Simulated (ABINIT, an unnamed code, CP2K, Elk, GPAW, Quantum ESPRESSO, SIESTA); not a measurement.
One structure in several programs: RuPt (P1, 2 atoms in the cell)

Self-consistent single point, at a second geometry (lattice scaled by 0.98). First geometry:

```xyz
2
Lattice="2.7463 0.0000 0.0000 0.0000 2.7463 0.0000 0.0000 0.0000 3.9149" Properties=species:S:1:pos:R:3 pbc="T T T"
Ru    -0.0575     0.0063     0.0080
Pt     1.4307     1.3669     1.9494
```

Shared settings, as the unnamed code writes them: kpoints.mp_grid.grid = 9 9 6; scf.occupations.method = fermi_dirac; scf.occupations.width = 0.1 eV. Potentials and cutoffs stand in the table.

```csv
code,model,ΔF from the first geometry (meV/atom),pressure (GPa),largest force (eV/Å),cutoff
unnamed code,"PBEsol, PAW files made with PBE",-12.8,7.14,0.838,default
Quantum ESPRESSO,"PBEsol, GBRV 1.5 ultrasoft (PBESOL) pseudopotentials",-15.2,6.18,0.836,40 Ry
ABINIT,"PBEsol, norm-conserving pseudopotentials (PseudoDojo nc-sr-04 PBEsol standard)",-13.0,7.20,0.838,1143 eV
GPAW,"PBEsol, GPAW PAW datasets PBEsol (made by gpaw-setup)",-14.2,6.52,0.824,550 eV
SIESTA,"GGA PBEsol, numerical atomic orbitals DZP, PseudoDojo PBEsol standard norm-conserving potentials (rewritten from UPF to PSML)",1.6,10.86,0.942,grid 300 Ry
CP2K,"PBEsol, GPW, DZVP-MOLOPT-SR-GTH basis, GTH-PBE potentials (GTH_POTENTIALS)",-6.1,8.81,0.880,grid 500 Ry
Elk,"PBEsol, all-electron FP-LAPW, Elk's shipped species files, APW+lo basis with extra local orbitals",-18.1,–,–,rgkmax 7.5
```

For Quantum ESPRESSO (by 0.5 GPa) the energy change implies a higher mean pressure, against the two pressures, than for the other programs: a sign of finite-basis (Pulay) stress.

A dash marks a value that a program does not give, or that is left out as unsure.

On the unnamed code's run: spin-orbit coupling is off. Spin polarisation is off.

The spread over the programs that give each value: ΔF from the first geometry within 19.7 meV/atom; pressure within 4.68 GPa; largest force within 0.118 eV/Å.

SIESTA and CP2K use small atom-centred bases, whose incompleteness enters pressures, forces and empty levels differently from a plane-wave cutoff. Elk treats all electrons, but the usual bases taken here (sphere radii, linearisation, local orbitals, empty states) were not tested for convergence, so the values are no reference for the others. The unnamed code's pressure is given at a fixed set of plane waves, as the other plane-wave codes print theirs; with its correction for the finite basis it is 7.30 GPa. In the pressure, SIESTA (by 4.03) and CP2K (by 1.98) lie more than 1 GPa from the median of the plane-wave programs. In the force vectors, SIESTA (by 0.110) lies more than 0.08 eV/Å from the median of the plane-wave programs.

The starting cell comes from a database of computed structures (which also holds hypothetical and non-ambient phases and stackings), without a prior relaxation at this level. Its atoms were displaced at random from the sites of space group no. 123. For this run, on top of that: lattice scaled by 0.98.

Keys are those of the unnamed code.
